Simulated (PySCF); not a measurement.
C₃H₁₂BN, charge -1, doublet, at the geometry of the source list (a state made from the parent by changing its charge; the spin is typed, not shown lowest) (in this run its highest filled SCF level lies above zero, so its values depend strongly on the basis, on diffuse functions most of all). Base run: M062X/3-21G run with PySCF.

Geometry (Å):
```xyz
17

B      0.7375     1.0352     0.9847
H      1.9045     0.9240     0.7722
H      0.3239     2.1163     0.7025
H      0.4429     0.7095     2.0922
C      0.2837     0.3170    -1.4104
N     -0.0200    -0.0281    -0.0268
C     -1.4608     0.0408     0.1864
C      0.4484    -1.3807     0.2510
H     -0.1971    -0.3796    -2.1067
H      1.3609     0.2913    -1.5615
H     -0.0631     1.3276    -1.6155
H     -1.6859    -0.2135     1.2200
H     -1.9929    -0.6474    -0.4803
H     -1.8051     1.0568     0.0048
H     -0.0461    -2.1119    -0.3986
H      1.5239    -1.4300     0.0949
H      0.2453    -1.6273     1.2911
```
Charge -1, spin multiplicity 2.
Orbitals are unrestricted.
All else is at PySCF's defaults.

Each row names what was changed in the base input (with any setting that the change needs).

```
change                                      E (Eh)  HOMO (eV)  <S^2>  core-seconds (rough)                outcome
--------------------------------------  ----------  ---------  -----  --------------------  ---------------------
base                                    -199.78421       5.39  0.751                    30              converged
functional = camb3lyp                   -199.76003       5.18  0.751                    30              converged
functional = blyp; dispersion = d4      -199.78937       6.41  0.751                    10              converged
functional = wb97x_v                             -          -      -                     -  cut at the time limit
functional = b3lyp; dispersion = d3bjm  -199.93309       5.95  0.751                    20              converged
functional = bp86                       -199.89769       6.04  0.751                    10              converged
functional = b3lyp                      -199.90497       5.95  0.751                    20              converged
functional = mn15                       -199.35953       5.37  0.751                    30              converged
functional = r2scan                     -199.76670       6.23  0.752                    30              converged
functional = revpbe                     -199.82435       6.26  0.751                    20              converged
functional = wb97m_v                             -          -      -                     -  cut at the time limit
functional = mn12l                      -199.49767       6.15  0.751                    30              converged
functional = hse06                      -199.65982       6.14  0.751                    30              converged
```

Total energies compare only within one method and basis.

Open shells are given as the SCF converged; they aren't shown to be the lowest states, and a large step between rows can be another state.
